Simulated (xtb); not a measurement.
Br2Pb, charge -1, doublet, geometry from GFN2-xTB (such geometries of metal compounds can be far from the true shape) (a state made from the parent by changing its charge; the spin is typed, not shown lowest); GFN2-xTB with ALPB(water) (xtb 6.7.1).

Starting point, a job that works:

xtb was given this input:
```
$ xtb mol.xyz --gfn 2 --chrg -1 --uhf 1 --alpb water --json

# file mol.xyz
3

Pb     0.00230907     0.00052480     0.72009891
Br     1.27870100    -1.88230304    -0.84628204
Br    -1.28411083     1.88107350    -0.84080683
```

It converges to -10.89986 Eh.

Edit:
```diff
-$ xtb mol.xyz --gfn 2 --chrg -1 --uhf 1 --alpb water --json
+$ xtb mol.xyz --gfn 2 --chrg -1 --uhf 2 --alpb water --json
```

Task: Predict the outcome of the edited job.

Result: --uhf was given the multiplicity, not the number of unpaired electrons. The program accepts it and gives the same energy as the correct input, -10.89986 Eh, so here the slip does no harm.

Edit:
```diff
-$ xtb mol.xyz --gfn 2 --chrg -1 --uhf 1 --alpb water --json
+$ xtb mol.xyz --gfn 2 --chrg -1 --uhf 1 --alpb water --iterations 3 --json
```

Task: What happens when this is run?

Result: --iterations 3 is too few SCF cycles. The run doesn't converge: `-1- scf: Self consistent charge iterator did not converge`.

Edit:
```diff
-$ xtb mol.xyz --gfn 2 --chrg -1 --uhf 1 --alpb water --json
+$ xtb mol.xyz --gfn 2 --chrg -1 --uhf 1 --alpb water --gnf2 --json
```

Task: Predict the outcome of the edited job.

Result: An option is misspelt. The program ignores the option; the run is otherwise unchanged.

Edit:
```diff
-$ xtb mol.xyz --gfn 2 --chrg -1 --uhf 1 --alpb water --json
+$ xtb mol.xyz --gfn 2 --chrg 0 --uhf 1 --alpb water --json
```

Task: Predict the outcome of the edited job.

Result: The charge was typed as 0. The run ends without an error, but with the wrong result: -10.60531 Eh against -10.89986 Eh for the correct input (184.8 kcal/mol). Signs: gap 2.26 eV in place of 2.44 eV; gradient norm 0.031 Eh/bohr in place of 0.007 Eh/bohr.
